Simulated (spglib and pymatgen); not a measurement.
Film: Rb2TaCuSe4, Fddd, origin choice 1 (No. 70), a = 5.8024 Å, b = 14.2946 Å, c = 25.2098 Å, α = β = γ = 90.00°.

Substrate: Pt, Fm-3m (No. 225), a = b = c = 3.9432 Å, α = β = γ = 90.00°; face (110).

Question: How well do low-index faces of Rb2TaCuSe4 match Pt (110)? Give a small common cell within about 3 % in length and 1 % in angle.

Answer: Several could match; the one computed here: lattice matching after Zur and McGill, cells up to 250 Å², about 3 % in length and 1 % in angle, strain as put on the film; geometry alone, chemistry at the interface ignored.

| film face | film meshes | substrate meshes | area (Å²) | side 1 (Å) | side 2 (Å) | angle (°) | strain 1 (%) | strain 2 (%) |
|---|---|---|---|---|---|---|---|---|
| (100) | none | – | – | – | – | – | – | – |
| (010) | none | – | – | – | – | – | – | – |
| (001) | 4 | 15 | 164.9 | 11.83 | 13.94 | 90.0 | +1.9 | -2.5 |
| (110) | 1 | 18 | 197.9 | 7.89 | 25.09 | 90.0 | +2.2 | -0.5 |

Pt: Structure: Materials Project mp-126, relaxed with DFT.

Structure: Materials Project mp-11924, relaxed with DFT. By spglib and pymatgen, symprec 0.01 Å.
